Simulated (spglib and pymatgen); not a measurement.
# Ca(Al2Fe)4: one structure

Ca(Al2Fe)4: tetragonal, a = 8.7647 Å, b = 8.7647 Å, c = 5.0999 Å, α = 90.00°, β = 90.00°, γ = 90.00°.

Question: Give the spacings of the planes (331) and (0 -1 1) and the angle between them.

Answer: d(331) = 1.915 Å, d(0 -1 1) = 4.408 Å, angle between normals 90.3°; both lie in the zone [4 -3 -3].

Question: Give the spacings of the planes (3 0 -1) and (311) and the angle between them.

Answer: d(3 0 -1) = 2.535 Å, d(311) = 2.435 Å, angle between normals 60.9°; both lie in the zone [1 -6 3].

Question: Compute d for (-2 2 3) and (3 -2 -1) and their interplanar angle.

Answer: d(-2 2 3) = 1.490 Å, d(3 -2 -1) = 2.194 Å, angle between normals 143.4°; both lie in the zone [4 7 -2].

Coordinates from mp-1104462 of the Materials Project (computed, not measured). Worked out with spglib and pymatgen to 0.01 Å.
